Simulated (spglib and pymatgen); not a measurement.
**EuInPd structure problem**

Consider the following.

```
CELL_PARAMETERS angstrom
      7.72102     0.00000     0.00000
     -3.86051     6.68660     0.00000
      0.00000     0.00000     4.13372
ATOMIC_POSITIONS crystal
  Eu 0.00000 0.41061 0.50000
  Eu 0.41061 0.00000 0.50000
  Eu 0.58939 0.58939 0.50000
  In 0.00000 0.74998 0.00000
  In 0.74998 0.00000 0.00000
  In 0.25002 0.25002 0.00000
  Pd 0.33333 0.66667 0.00000
  Pd 0.66667 0.33333 0.00000
  Pd 0.00000 0.00000 0.50000
```

Problem. Find the space group, the conventional cell and the occupied Wyckoff positions.

Solution. Hexagonal, point group -6m2, Pearson symbol hP9; the primitive cell holds 9 atoms. Sites, in one of the equivalent choices of origin:

Space group P-62m (No. 189); a = 7.721 Å, b = 7.721 Å, c = 4.134 Å, α = 90.00°, β = 90.00°, γ = 120.00°

```tsv
atom	site	symmetry	x	y	z
Eu	3g	m2m	0.5894	0.5894	0.5000
In	3f	m2m	0.2500	0.2500	0.0000
Pd	2c	-6..	0.3333	0.6667	0.0000
Pd	1b	-62m	0.0000	0.0000	0.5000
```

The structure is the DFT-relaxed one (GGA, GGA+U or r2SCAN) of Materials Project entry mp-1091389. (spglib and pymatgen; tolerance 0.01 Å.)
